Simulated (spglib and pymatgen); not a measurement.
**RbZrCdF7 in Cmcm**

Space group Cmcm (No. 63); a = 6.940 Å, b = 11.320 Å, c = 8.671 Å, α = 90.00°, β = 90.00°, γ = 90.00°

| atom | site | symmetry | x | y | z |
|---|---|---|---|---|---|
| Rb | 4b | 2/m.. | 0.0000 | 0.5000 | 0.0000 |
| Zr | 4c | m2m | 0.0000 | 0.1932 | 0.2500 |
| Cd | 4c | m2m | 0.0000 | 0.1914 | 0.7500 |
| F | 8f | m.. | 0.0000 | 0.2036 | 0.0139 |
| F | 8g | ..m | 0.2947 | 0.1421 | 0.2500 |
| F | 8g | ..m | 0.1770 | 0.3483 | 0.2500 |
| F | 4c | m2m | 0.0000 | 0.0105 | 0.2500 |

**Question.** List all atoms of the conventional cell.

**Answer.** 40 atoms, in fractional coordinates:

```
atom       x       y       z
----  ------  ------  ------
Rb    0.0000  0.5000  0.0000
Rb    0.0000  0.5000  0.5000
Rb    0.5000  0.0000  0.0000
Rb    0.5000  0.0000  0.5000
Zr    0.0000  0.1932  0.2500
Zr    0.0000  0.8068  0.7500
Zr    0.5000  0.3068  0.7500
Zr    0.5000  0.6932  0.2500
Cd    0.0000  0.1914  0.7500
Cd    0.0000  0.8086  0.2500
Cd    0.5000  0.3086  0.2500
Cd    0.5000  0.6914  0.7500
F     0.0000  0.2036  0.0139
F     0.0000  0.2036  0.4861
F     0.0000  0.7964  0.5139
F     0.0000  0.7964  0.9861
F     0.5000  0.2964  0.5139
F     0.5000  0.2964  0.9861
F     0.5000  0.7036  0.0139
F     0.5000  0.7036  0.4861
F     0.2053  0.3579  0.7500
F     0.2053  0.6421  0.2500
F     0.2947  0.1421  0.2500
F     0.2947  0.8579  0.7500
F     0.7053  0.1421  0.2500
F     0.7053  0.8579  0.7500
F     0.7947  0.3579  0.7500
F     0.7947  0.6421  0.2500
F     0.1770  0.3483  0.2500
F     0.1770  0.6517  0.7500
F     0.3230  0.1517  0.7500
F     0.3230  0.8483  0.2500
F     0.6770  0.1517  0.7500
F     0.6770  0.8483  0.2500
F     0.8230  0.3483  0.2500
F     0.8230  0.6517  0.7500
F     0.0000  0.0105  0.2500
F     0.0000  0.9895  0.7500
F     0.5000  0.4895  0.7500
F     0.5000  0.5105  0.2500
```

The structure is the DFT-relaxed one (GGA, GGA+U or r2SCAN) of Materials Project entry mp-558514. Analysis: spglib and pymatgen, 0.01 Å.
